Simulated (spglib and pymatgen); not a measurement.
Simulated powder pattern, Cu Kα, λ = 1.54184 Å (kinematic, ideal powder, no thermal factors, no anomalous dispersion; the 14 strongest lines at most, above 1 %, up to 2θ = 90°):

```json
[
 {"2θ (°)": "4.21", "I/Imax (%)": "75"},
 {"2θ (°)": "24.00", "I/Imax (%)": "11"},
 {"2θ (°)": "26.19", "I/Imax (%)": "31"},
 {"2θ (°)": "30.60", "I/Imax (%)": "39"},
 {"2θ (°)": "31.91", "I/Imax (%)": "100"},
 {"2θ (°)": "33.23", "I/Imax (%)": "21"},
 {"2θ (°)": "35.15", "I/Imax (%)": "24"},
 {"2θ (°)": "37.50", "I/Imax (%)": "21"},
 {"2θ (°)": "43.82", "I/Imax (%)": "56"},
 {"2θ (°)": "46.59", "I/Imax (%)": "12"},
 {"2θ (°)": "50.02", "I/Imax (%)": "20"},
 {"2θ (°)": "55.22", "I/Imax (%)": "41"},
 {"2θ (°)": "63.71", "I/Imax (%)": "17"},
 {"2θ (°)": "89.23", "I/Imax (%)": "11"}
]
```

Question: To which candidate does the pattern belong?
A) La5Cu4As4(ClO2)2, I4/mmm (No. 139), a = b = 4.1318 Å, c = 42.0114 Å, α = β = γ = 90.00°
B) La5Cu4P4(ClO2)2, I4/mmm (No. 139), a = b = 4.0765 Å, c = 40.9537 Å, α = β = γ = 90.00°
C) LaTa2CuClO7, P4/mmm (No. 123), a = b = 3.9152 Å, c = 11.7628 Å, α = β = γ = 90.00°

Answer: A, La5Cu4As4(ClO2)2, I4/mmm (No. 139), a = b = 4.1318 Å, c = 42.0114 Å, α = β = γ = 90.00°

Other candidates: La5Cu4P4(ClO2)2, DFT-relaxed, Materials Project mp-1105348; LaTa2CuClO7, DFT-relaxed, Materials Project mp-1102721.

Coordinates from mp-1188264 of the Materials Project (computed, not measured). Analysis: spglib and pymatgen, 0.01 Å.
